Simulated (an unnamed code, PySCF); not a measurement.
Gas-phase reaction (SMILES): N[Si](F)(F)F + Cl (HCl) -> F[Si](F)(F)Cl [chloro(trifluoro)silane] + N (NH3); hydrogen chloride cleaves one Si-N bond, a model of a ligand-exchange step.

Geometries: B3LYP-D3(BJ)/def2-TZVP minima from the unnamed code, one conformer each, not searched for the lowest. Correlated levels leave the core frozen unless marked. Spin-orbit coupling is left out. No relativistic terms. Basis-set limits of correlation are two-point, X^-3; Hartree-Fock from the larger set. Thermal terms are rigid-rotor harmonic-oscillator values from B3LYP-D3(BJ) frequencies (unnamed code or PySCF) at 298.15 K and 1 atm. 1 Eh = 627.5095 kcal/mol.

```
species        E, CCSD(T)/CBS(aug-cc-pV(T+d)Z,aug-cc-pV(Q+d)Z) (unnamed code) (Eh)  E, B3LYP-D3(BJ)/def2-TZVPD (unnamed code + dftd3) (Eh)  H - E (Eh)
-------------  -------------------------------------------------------------  ------------------------------------------------  ----------
N[Si](F)(F)F                                                      -644.60844                                        -645.43262     0.04235
Cl (HCl)                                                          -460.37804                                        -460.83744     0.01000
F[Si](F)(F)Cl                                                    -1048.48951                                       -1049.68730     0.01742
N (NH3)                                                            -56.50411                                         -56.58902     0.03799
```

Q: Work out ΔE and ΔH at 298.15 K at the first level, then ΔH at the second.

A: 
1. ΔE = [(-1048.48951) + (-56.50411)] - [(-644.60844) + (-460.37804)] = -0.00714 Eh = -4.5 kcal/mol at CCSD(T)/CBS(aug-cc-pV(T+d)Z,aug-cc-pV(Q+d)Z).
2. The terms H - E add up to 0.00306 Eh, so ΔH = (-0.00714 + (0.00306))×627.5095 = -2.6 kcal/mol.
3. At B3LYP-D3(BJ)/def2-TZVPD the same steps give ΔE = -3.9 and ΔH = -2.0 kcal/mol, a shift of +0.6 from the first level.
4. These values are not checked against measurement here, since the tables used lack a sound gas-phase enthalpy of formation for at least one species.
